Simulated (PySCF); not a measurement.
Gas-phase reaction: AlH + 2 C3H6 (cyclic) = AlH(CH3)2 + C4H6 (butadiene)

Method: PySCF energies plus ideal-gas RRHO corrections (1 bar). † marks an energy on the PBE0/def2-TZVP geometry and frequencies. MP2 and CCSD(T) freeze the core. All species are closed-shell singlets. AlH(CH3)2: computed as isolated molecules; such fragments, hydroxides, amides, oligomers or adducts are transient or little studied in the gas. MP2 isn't extrapolated to the basis-set limit. CCSD(T) isn't extrapolated to the basis-set limit.

CCSD(T)/def2-SVP† gives ΔH°(298 K) = -211 kJ.

Q: What do ωB97X-V/def2-TZVP†, MP2/def2-SVP†, LDA/def2-TZVP† give?

A: ωB97X-V/def2-TZVP†: -220 kJ; MP2/def2-SVP†: -212 kJ; LDA/def2-TZVP†: -220 kJ. For scale, ΔH°(298 K) is -211 kJ at this level, -227 kJ at ωB97M-V/def2-TZVP†, and runs from -256 to -203 kJ over the 19 levels computed.
